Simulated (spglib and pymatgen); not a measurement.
Space group P2₁/c (No. 14); a = 10.421 Å, b = 7.569 Å, c = 10.424 Å, α = 90.00°, β = 92.76°, γ = 90.00°

| atom | site | symmetry | x | y | z |
|---|---|---|---|---|---|
| Ce | 4e | 1 | 0.1682 | 0.6659 | 0.3277 |
| Ce | 4e | 1 | 0.4159 | 0.8290 | 0.0821 |
| Ce | 4e | 1 | 0.0850 | 0.1686 | 0.4131 |
| Ce | 4e | 1 | 0.3328 | 0.3327 | 0.1635 |
| Mg | 4e | 1 | 0.1229 | 0.9994 | 0.1206 |
| Mg | 4e | 1 | 0.6259 | 0.4995 | 0.1288 |
| Ni | 4e | 1 | 0.1886 | 0.6275 | 0.0503 |
| Ni | 4e | 1 | 0.3130 | 0.3741 | 0.4387 |
| Ni | 4e | 1 | 0.0576 | 0.3696 | 0.1848 |
| Ni | 4e | 1 | 0.5566 | 0.1297 | 0.1895 |

Question: Which lines does a powder of this crystal give with Cu Kα radiation (λ = 1.54184 Å)?

Answer: Simulated powder pattern, Cu Kα, λ = 1.54184 Å (kinematic, ideal powder, no thermal factors, no anomalous dispersion; the 30 strongest lines at most, above 1 %, up to 2θ = 90°):

| 2θ (°) | d (Å) | I/Imax (%) | hkl |
|---|---|---|---|
| 16.59 | 5.344 | 42 | (-1 1 1) |
| 23.51 | 3.785 | 13 | (020) |
| 23.58 | 3.773 | 13 | (-2 0 2) |
| 24.76 | 3.595 | 10 | (202) |
| 26.35 | 3.383 | 15 | (-1 2 1) |
| 26.40 | 3.376 | 16 | (-2 1 2) |
| 34.41 | 2.607 | 17 | (222) |
| 34.45 | 2.603 | 7.5 | (004) |
| 34.46 | 2.602 | 7.8 | (400) |
| 36.47 | 2.464 | 100 | (321)+(123) |
| 36.50 | 2.462 | 50 | (014) |
| 36.51 | 2.461 | 50 | (410) |
| 37.59 | 2.393 | 27 | (-1 3 1) |
| 37.69 | 2.387 | 27 | (-3 1 3) |
| 48.08 | 1.892 | 6.7 | (040) |
| 48.25 | 1.886 | 7.0 | (-4 0 4) |
| 49.67 | 1.835 | 9.4 | (-1 4 1) |
| 49.82 | 1.830 | 8.4 | (-4 1 4) |
| 50.79 | 1.798 | 19 | (404) |
| 51.29 | 1.781 | 22 | (-3 3 3) |
| 56.27 | 1.635 | 15 | (341)+(143) |
| 56.40 | 1.631 | 7.4 | (-2 1 6) |
| 56.42 | 1.631 | 7.6 | (-6 1 2) |
| 57.76 | 1.596 | 7.2 | (-1 3 5) |
| 57.77 | 1.596 | 7.3 | (-5 3 1) |
| 64.88 | 1.437 | 10 | (533)+(335) |
| 72.19 | 1.309 | 13 | (450)+(054) |
| 72.36 | 1.306 | 6.8 | (-7 2 3) |
| 75.07 | 1.265 | 6.7 | (137) |
| 75.08 | 1.265 | 6.9 | (731) |

The structure is the DFT-relaxed one (GGA, GGA+U or r2SCAN) of Materials Project entry mp-1200874. (spglib and pymatgen; tolerance 0.01 Å.)
